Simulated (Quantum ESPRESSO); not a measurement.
**GdBRh3: parallel moments in the primitive cell**

Does GdBRh3 keep a moment from a parallel start?

Main program and level: Quantum ESPRESSO 7.5; PBE with U = 4.8 eV on Gd f (atomic projectors); plane waves with SSSP 1.3 efficiency PBE potentials, no spin-orbit coupling.

## (1) The starting structure

Symmetry: Pm-3m, No. 221, cubic system. Conventional cell: a = 4.183 Å, b = 4.183 Å, c = 4.183 Å, α = 90.00°, β = 90.00°, γ = 90.00°. Nearest to Gd lie 12 Rh at 2.96 Å and 8 B at 3.62 Å. Nearest to B lie 6 Rh at 2.09 Å and 8 Gd at 3.62 Å. Nearest to Rh lie 2 B at 2.09 Å and 8 Rh at 2.96 Å and 4 Gd at 2.96 Å. Farther neighbours are not listed.

The cell comes from the Crystallography Open Database.

## (2) Run 1, typed as ferro +

The signs are those of the starting moments on the seeded atoms, the atoms that are given a moment.

The input, pw.in:

```
&CONTROL
  calculation = 'scf'
  prefix = 'pwscf'
  outdir = './tmp'
  pseudo_dir = './pseudo'
  disk_io = 'nowf'
/
&SYSTEM
  ibrav = 0
  nat = 5
  ntyp = 3
  ecutwfc = 60
  ecutrho = 400
  nbnd = 50
  occupations = 'smearing'
  smearing = 'fd'
  degauss = 0.00734986
  nspin = 2
  starting_magnetization(1) = 0.3889
  starting_magnetization(2) = 0
  starting_magnetization(3) = 0
/
&ELECTRONS
  conv_thr = 1d-08
  electron_maxstep = 150
  mixing_beta = 0.3
/
ATOMIC_SPECIES
Gd    157.2500 Gd.paw.z_18.atompaw.wentzcovitch.v1.2.upf
B      10.8100 b_pbe_v1.4.uspp.F.UPF
Rh    102.9055 Rh_ONCV_PBE-1.0.oncvpsp.upf
CELL_PARAMETERS angstrom
   4.1830000000    0.0000000000    0.0000000000
   0.0000000000    4.1830000000    0.0000000000
   0.0000000000    0.0000000000    4.1830000000
ATOMIC_POSITIONS crystal
Gd      0.0000000000    0.0000000000    0.0000000000
B       0.5000000000    0.5000000000    0.5000000000
Rh      0.0000000000    0.5000000000    0.5000000000
Rh      0.5000000000    0.0000000000    0.5000000000
Rh      0.5000000000    0.5000000000    0.0000000000
K_POINTS automatic
8 8 8 0 0 0
HUBBARD {atomic}
U Gd-4f 4.8000
```

On the command line:

```
> OMP_NUM_THREADS=1 mpirun -n 4 pw.x -nk 4 -in pw.in > pw.out
```

The program printed:

```text
Program PWSCF v.7.5 starts

     file Gd.paw.z_18.atompaw.wentzcovitch.v1.2.upf: wavefunction(s)  6S 0P 5D 0D 4F 0F renormalized
     Message from routine setup:
     using ibrav=0 with symmetry is DISCOURAGED, use correct ibrav instead

     K-points division:     npool     =       4
     Subspace diagonalization in iterative solution of the eigenvalue problem:

     G-vector sticks info
     --------------------
     sticks:   dense  smooth     PW     G-vecs:    dense   smooth      PW
     Sum        1993    1201    349                66875    31103    4945

     Using Slab Decomposition

     bravais-lattice index     =            0
     lattice parameter (alat)  =       7.9047  a.u.
     unit-cell volume          =     493.9241 (a.u.)^3
     number of atoms/cell      =            5
     number of atomic types    =            3
     number of electrons       =        72.00
     number of Kohn-Sham states=           50
     kinetic-energy cutoff     =      60.0000  Ry
     charge density cutoff     =     400.0000  Ry
     scf convergence threshold =      1.0E-08
     mixing beta               =       0.3000
     number of iterations used =            8  plain     mixing
     Exchange-correlation= PBE
                           (   1   4   3   4   0   0   0)
     Hubbard projectors: atomic
     Hubbard parameters of DFT+U (Dudarev formulation) in eV:
     U(Gd-4f) =  4.8000

     Internal variables: lda_plus_u =T, lda_plus_u_kind = 0

     Internal variables: orbital_resolved =F, hub_pot_fix =F, apply_U = F

     celldm(1)=   7.904724  celldm(2)=   0.000000  celldm(3)=   0.000000
     celldm(4)=   0.000000  celldm(5)=   0.000000  celldm(6)=   0.000000

     crystal axes: (cart. coord. in units of alat)
               a(1) = (   1.000000   0.000000   0.000000 )
               a(2) = (   0.000000   1.000000   0.000000 )
               a(3) = (   0.000000   0.000000   1.000000 )

     reciprocal axes: (cart. coord. in units 2 pi/alat)
               b(1) = (  1.000000  0.000000  0.000000 )
               b(2) = (  0.000000  1.000000  0.000000 )
               b(3) = (  0.000000  0.000000  1.000000 )

     PseudoPot. # 1 for Gd read from file:
     Gd.paw.z_18.atompaw.wentzcovitch.v1.2.upf
     Pseudo is Projector augmented-wave + core cor, Zval = 18.0
     Generated using ATOMPAW code
     Shape of augmentation charge: BESSEL
     Using radial grid of 1110 points,  8 beta functions with:
                l(1) =   0
                l(2) =   0
                l(3) =   1
                l(4) =   1
                l(5) =   2
                l(6) =   2
                l(7) =   3
                l(8) =   3
     Q(r) pseudized with 0 coefficients

     PseudoPot. # 2 for B  read from file:
     b_pbe_v1.4.uspp.F.UPF
     Pseudo is Ultrasoft + core correction, Zval =  3.0
     Generated by new atomic code, or converted to UPF format
     Using radial grid of  781 points,  4 beta functions with:
                l(1) =   0
                l(2) =   0
                l(3) =   1
                l(4) =   1
     Q(r) pseudized with  8 coefficients,  rinner =    1.100   1.100   1.100

     PseudoPot. # 3 for Rh read from file:
     Rh_ONCV_PBE-1.0.oncvpsp.upf
     Pseudo is Norm-conserving, Zval = 17.0
     Generated using ONCVPSP code by D. R. Hamann
     Using radial grid of 1442 points,  6 beta functions with:
                l(1) =   0
                l(2) =   0
                l(3) =   1
                l(4) =   1
                l(5) =   2
                l(6) =   2

     atomic species   valence    mass     pseudopotential
     Gd               18.00   157.25000     Gd( 1.00)
     B                 3.00    10.81000     B ( 1.00)
     Rh               17.00   102.90550     Rh( 1.00)

     Starting magnetic structure
     atomic species   magnetization
     Gd              0.389
     B               0.000
     Rh              0.000

     48 Sym. Ops., with inversion, found

   Cartesian axes

     site n.     atom                  positions (alat units)
         1        Gd     tau(   1) = (   0.0000000   0.0000000   0.0000000  )
         2        B      tau(   2) = (   0.5000000   0.5000000   0.5000000  )
         3        Rh     tau(   3) = (   0.0000000   0.5000000   0.5000000  )
         4        Rh     tau(   4) = (   0.5000000   0.0000000   0.5000000  )
         5        Rh     tau(   5) = (   0.5000000   0.5000000   0.0000000  )

     number of k points=    35  Fermi-Dirac smearing, width (Ry)=  0.0073
                       cart. coord. in units 2pi/alat
        k(    1) = (   0.0000000   0.0000000   0.0000000), wk =   0.0019531
        k(    2) = (   0.0000000   0.0000000   0.1250000), wk =   0.0117188
        k(    3) = (   0.0000000   0.0000000   0.2500000), wk =   0.0117188
        k(    4) = (   0.0000000   0.0000000   0.3750000), wk =   0.0117188
        k(    5) = (   0.0000000   0.0000000  -0.5000000), wk =   0.0058594
        [... 30 further k-points ...]

     Dense  grid:    66875 G-vectors     FFT dimensions: (  54,  54,  54)

     Smooth grid:    31103 G-vectors     FFT dimensions: (  40,  40,  40)

     Generating pointlists ...
     new r_m :   0.2917 (alat units)  2.3057 (a.u.) for type    1
     new r_m :   0.2063 (alat units)  1.6303 (a.u.) for type    2
     new r_m :   0.2063 (alat units)  1.6303 (a.u.) for type    3

     Initial potential from superposition of free atoms

     starting charge      71.9932, renormalised to      72.0000

     STARTING HUBBARD OCCUPATIONS:

     =================== HUBBARD OCCUPATIONS ===================
     ------------------------ ATOM    1 ------------------------
     Tr[ns(  1)] (up, down, total) =   7.00000  0.00000  7.00000
     Atomic magnetic moment for atom   1 =   7.00000
     [... lines left out ...]
     Number of occupied Hubbard levels =    7.0000

     Atomic wfc used for Hubbard projectors are NOT orthogonalized

     Starting wfcs are   66 randomized atomic wfcs
     Checking if some PAW data can be deallocated...

     Self-consistent Calculation

     iteration #  1     ecut=    60.00 Ry     beta= 0.30
     Davidson diagonalization with overlap
     ethr =  1.00E-02,  avg # of iterations =  3.9

     =================== HUBBARD OCCUPATIONS ===================
     ------------------------ ATOM    1 ------------------------
     Tr[ns(  1)] (up, down, total) =   6.99669  0.04022  7.03691
     Atomic magnetic moment for atom   1 =   6.95647
     [... lines left out ...]
     Number of occupied Hubbard levels =    7.0369

     Threshold (ethr) on eigenvalues was too large:
     Diagonalizing with lowered threshold

     Davidson diagonalization with overlap
     ethr =  8.00E-04,  avg # of iterations =  2.0

     total energy              =   -1341.24332548 Ry
     estimated scf accuracy    <       0.56138195 Ry

     total magnetization       =     7.19 Bohr mag/cell
     absolute magnetization    =     7.48 Bohr mag/cell

     iteration #  2     ecut=    60.00 Ry     beta= 0.30
     Davidson diagonalization with overlap
     ethr =  7.80E-04,  avg # of iterations =  2.3

     total energy              =   -1341.36682285 Ry
     estimated scf accuracy    <       0.15536917 Ry

     total magnetization       =     7.10 Bohr mag/cell
     absolute magnetization    =     7.60 Bohr mag/cell

     iteration #  3     ecut=    60.00 Ry     beta= 0.30
     Davidson diagonalization with overlap
     ethr =  2.16E-04,  avg # of iterations =  2.1

     total energy              =   -1341.42992546 Ry
     estimated scf accuracy    <       0.07154851 Ry

     total magnetization       =     7.07 Bohr mag/cell
     absolute magnetization    =     7.54 Bohr mag/cell

     [... further iterations left out ...]

     iteration # 10     ecut=    60.00 Ry     beta= 0.30
     Davidson diagonalization with overlap
     ethr =  3.71E-10,  avg # of iterations =  2.2

     total energy              =   -1341.43719822 Ry
     estimated scf accuracy    <       0.00000009 Ry

     total magnetization       =     6.90 Bohr mag/cell
     absolute magnetization    =     7.44 Bohr mag/cell

     iteration # 11     ecut=    60.00 Ry     beta= 0.30
     Davidson diagonalization with overlap
     ethr =  1.18E-10,  avg # of iterations =  2.7

     total energy              =   -1341.43719830 Ry
     estimated scf accuracy    <       0.00000006 Ry

     total magnetization       =     6.89 Bohr mag/cell
     absolute magnetization    =     7.44 Bohr mag/cell

     iteration # 12     ecut=    60.00 Ry     beta= 0.30
     Davidson diagonalization with overlap
     ethr =  7.86E-11,  avg # of iterations =  2.5

     total energy              =   -1341.43719847 Ry
     estimated scf accuracy    <       0.00000005 Ry

     total magnetization       =     6.89 Bohr mag/cell
     absolute magnetization    =     7.45 Bohr mag/cell

     iteration # 13     ecut=    60.00 Ry     beta= 0.30
     Davidson diagonalization with overlap
     ethr =  6.26E-11,  avg # of iterations =  2.0

     Magnetic moment per site  (integrated on atomic sphere of radius R)
     atom   1 (R=0.292)  charge= 15.5792  magn=  7.0335
     atom   2 (R=0.206)  charge=  2.1153  magn=  0.0021
     atom   3 (R=0.206)  charge= 13.1115  magn= -0.0802
     atom   4 (R=0.206)  charge= 13.1115  magn= -0.0802
     atom   5 (R=0.206)  charge= 13.1115  magn= -0.0802

     End of self-consistent calculation

     =================== HUBBARD OCCUPATIONS ===================
     ------------------------ ATOM    1 ------------------------
     Tr[ns(  1)] (up, down, total) =   7.00172  0.05790  7.05962
     Atomic magnetic moment for atom   1 =   6.94383
     [... lines left out ...]
     Number of occupied Hubbard levels =    7.0596

     [... lines left out ...]
     the Fermi energy is    19.2504 ev

!    total energy              =   -1341.43719850 Ry
     estimated scf accuracy    <          4.8E-09 Ry
     smearing contrib. (-TS)   =      -0.00776206 Ry
     internal energy E=F+TS    =   -1341.42943644 Ry

     The total energy is F=E-TS. E is the sum of the following terms:
     one-electron contribution =    -246.24923008 Ry
     hartree contribution      =     171.74151631 Ry
     xc contribution           =     -92.83413973 Ry
     ewald contribution        =    -708.47798662 Ry
     Hubbard energy            =       0.00982115 Ry
     one-center paw contrib.   =    -465.61941746 Ry

     total magnetization       =     6.89 Bohr mag/cell
     absolute magnetization    =     7.45 Bohr mag/cell

     convergence has been achieved in  13 iterations

=------------------------------------------------------------------------------=
   JOB DONE.
=------------------------------------------------------------------------------=
```

The job ended after 1.8 min (4 MPI ranks of Arm Neoverse V1, shared host; peak memory 1.2 GiB).

Spin moment in the atom's sphere by atom:

```
atom  spin moment in the atom's sphere (μB)
 Gd1                                   7.03
  B2                                   0.00
 Rh3                                  -0.08
 Rh4                                  -0.08
 Rh5                                  -0.08
```

This step gave:

```yaml
smearing_term_ts: 0.1056 eV
magnetization: 6.89 μB
absolute_magnetization: 7.447 μB
final_state: ferromagnetic
```

Spin density in the ac plane at fractional y = 0.500, with atoms of B and Rh within 0.2 Å of it.

Ten even steps from '_' (-4.10 × 1e-2 e/Å³) to '@' (0.37 × 1e-2 e/Å³), each cell a mean:
```
@@@@@@%%==__==**....##@@@@@@
@@@@@@%%##--::--::++%%@@@@@@
@@@@@@@@%%########%%%%@@@@@@
**##%%@@@@@@@@@@@@@@@@%%%%##
..::**%%@@@@@@@@@@@@@@%%++..
--__==%%@@@@@@@@@@@@@@##::..
@@==++%%@@@@@@@@@@@@@@##--**
##::==%%@@@@@@@@@@@@@@##::==
____++%%@@@@@@@@@@@@@@##--__
==++%%%%@@@@@@@@@@@@@@%%##==
%%%%@@@@%%%%%%%%%%%%@@@@%%%%
@@@@@@@@%%++==++==**%%@@@@@@
@@@@@@%%++__::==__::##@@@@@@
@@@@@@%%==__##@@--..**@@@@@@
```
Columns run along a (4.2 Å), rows up along c (4.2 Å). Atoms in or near the plane, at fractional coordinates: B at (0.50, 0.50), Rh at (0.00, 0.50), Rh at (0.50, 0.00).

Valence density in the ac plane at fractional y = 0.500, with atoms of B and Rh within 0.2 Å of it. It is the smooth field of the valence electrons, not physical close to the nuclei.

Ten even steps from '_' (0.1 e/Å³) to '@' (8.1 e/Å³), each cell a mean:
```
________::##@@@@@@==________
__________--**##++::________
__________..::::..__________
..__________________________
++--..__________________::==
@@##--________________..++@@
%%@@==..______________::##@@
@@@@==..______________::**@@
##++::________________..--##
::..______________________::
____________....____________
__________::====--..________
________..++@@@@##--________
________::##@@%%@@++..______
```
Columns run along a (4.2 Å), rows up along c (4.2 Å). Atoms in or near the plane, at fractional coordinates: B at (0.50, 0.50), Rh at (0.00, 0.50), Rh at (0.50, 0.00).

[end of part 1 of 2]

[Logs and program files are shortened in this print: banners, set-up blocks, solver, clock and traceback lines can be left out without a mark of their own.]

[Logs are printed without paths, hosts, clocks, repeated set-up lines and the standing remarks that a program may print on its own settings, such as how far it seeks lower states.]

[Hosts, paths, dates, database ids (printed as entryN), source tags and the programs' standing remarks are cut or masked in the printed files.]

[Where a cell is said to come from a database of computed structures, the database is the Materials Project.]
